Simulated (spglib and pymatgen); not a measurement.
## Ba3As14: a form to analyse

This cell was written in a non-standard basis with a shifted origin.

```yaml
crystal:
  lattice:
    - [4.83556, -10.13789, 13.16482]
    - [7.90928, 15.28551, 0.75060]
    - [0.87442, 5.56378, 4.00271]
  atoms:
    - { symbol: As, position: [0.29714, 0.38169, 0.32497] }
    - { symbol: As, position: [0.93724, 0.51689, 0.12117] }
    - { symbol: As, position: [0.53114, 0.21219, 0.93067] }
    - { symbol: As, position: [0.49814, 0.98949, 0.17727] }
    - { symbol: As, position: [0.99814, 0.43649, 0.53267] }
    - { symbol: As, position: [0.40094, 0.58199, 0.69107] }
    - { symbol: As, position: [0.06964, 0.64109, 0.64777] }
    - { symbol: As, position: [0.15664, 0.69239, 0.07387] }
    - { symbol: As, position: [0.13494, 0.48009, 0.01337] }
    - { symbol: As, position: [0.27544, 0.16939, 0.26447] }
    - { symbol: As, position: [0.90094, 0.64959, 0.40767] }
    - { symbol: As, position: [0.21614, 0.11639, 0.69687] }
    - { symbol: As, position: [0.63494, 0.21949, 0.14937] }
    - { symbol: As, position: [0.65664, 0.05059, 0.00207] }
    - { symbol: As, position: [0.56964, 0.92789, 0.77617] }
    - { symbol: As, position: [0.79714, 0.64229, 0.18897] }
    - { symbol: As, position: [0.99484, 0.07449, 0.50597] }
    - { symbol: As, position: [0.71614, 0.74559, 0.14107] }
    - { symbol: As, position: [0.43394, 0.42529, 0.80567] }
    - { symbol: As, position: [0.49484, 0.34489, 0.21717] }
    - { symbol: As, position: [0.77544, 0.81119, 0.33627] }
    - { symbol: As, position: [0.86244, 0.93389, 0.56217] }
    - { symbol: As, position: [0.71594, 0.11619, 0.19727] }
    - { symbol: As, position: [0.36244, 0.22069, 0.69057] }
    - { symbol: As, position: [0.93394, 0.87229, 0.16107] }
    - { symbol: As, position: [0.43724, 0.78729, 0.83237] }
    - { symbol: As, position: [0.03114, 0.27979, 0.64727] }
    - { symbol: As, position: [0.21594, 0.74539, 0.64147] }
    - { symbol: Ba, position: [0.87264, 0.20519, 0.43237] }
    - { symbol: Ba, position: [0.71604, 0.43089, 0.16917] }
    - { symbol: Ba, position: [0.21604, 0.43089, 0.66917] }
    - { symbol: Ba, position: [0.05944, 0.89199, 0.55877] }
    - { symbol: Ba, position: [0.55944, 0.65659, 0.90597] }
    - { symbol: Ba, position: [0.37264, 0.96979, 0.77957] }
```

Problem. Find the space group, the conventional cell and the occupied Wyckoff positions.

Solution. Monoclinic, point group 2/m, Pearson symbol mP34; the primitive cell holds 34 atoms. Sites, in one of the equivalent choices of origin:

Space group P2₁/c (No. 14); a = 6.910 Å, b = 13.842 Å, c = 12.433 Å, α = γ = 90.00°, β = 123.35°

```csv
atom,site,symmetry,x,y,z
Ba,2a,-1,0.0000,0.0000,0.0000
Ba,4e,1,0.1941,0.1566,0.3823
As,4e,1,0.2867,0.0001,0.6854
As,4e,1,0.0424,0.3536,0.1434
As,4e,1,0.6068,0.4406,0.1791
As,4e,1,0.3579,0.8151,0.0338
As,4e,1,0.3123,0.4189,0.3697
As,4e,1,0.2592,0.2212,0.1352
As,4e,1,0.6512,0.2821,0.2765
```

The structure is the DFT-relaxed one (GGA, GGA+U or r2SCAN) of Materials Project entry mp-524. By spglib and pymatgen, symprec 0.01 Å.
